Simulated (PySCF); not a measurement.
Gas-phase reaction: TiCl4 + 2 F2 → TiF4 + 2 Cl2

Computed with PySCF (xtb for GFN2) and rigid-rotor harmonic-oscillator thermochemistry at 1 bar. † marks an energy on the PBE0/def2-TZVP geometry and frequencies; other levels use their own. MP2 and CCSD(T) freeze the core. All species are closed-shell singlets. B3LYP is the form with VWN-RPA correlation. MP2 isn't extrapolated to the basis-set limit; its ΔH°(298 K) is -778.8 kJ in def2-SVP and -795.1 kJ in def2-TZVPP. CCSD(T) isn't extrapolated to the basis-set limit. The harmonic model lacks anharmonicity and excited electronic states, which grow with temperature; levels with a mode under 35 cm⁻¹ are left out. Soft modes under 120 cm⁻¹ make the harmonic entropy rough for TiCl4. Warning, large T1 diagnostic: TiCl4, TiF4 (CCSD(T)/def2-SVP†).

```csv
level,"ΔE electronic, kJ","ΔH°(298 K), kJ","ΔS°(298 K), J/K","ΔG°(1200 K), kJ"
B3LYP/def2-TZVP†,-815,-814,-5,-806
BLYP/def2-TZVP†,-795,-794,-5,-786
CCSD(T)/def2-SVP†,-756,-755,-5,-747
GFN2-xTB,-1014,-1011,-11,-995
HF/def2-TZVP†,-889,-889,-5,-880
MP2/def2-SVP†,-780,-779,-5,-771
MP2/def2-TZVPP†,-796,-795,-5,-787
ωB97M-V/def2-TZVP†,-817,-816,-5,-808
```
ΔH° is lowest at GFN2-xTB and highest at CCSD(T)/def2-SVP†. No reference value is set beside these.
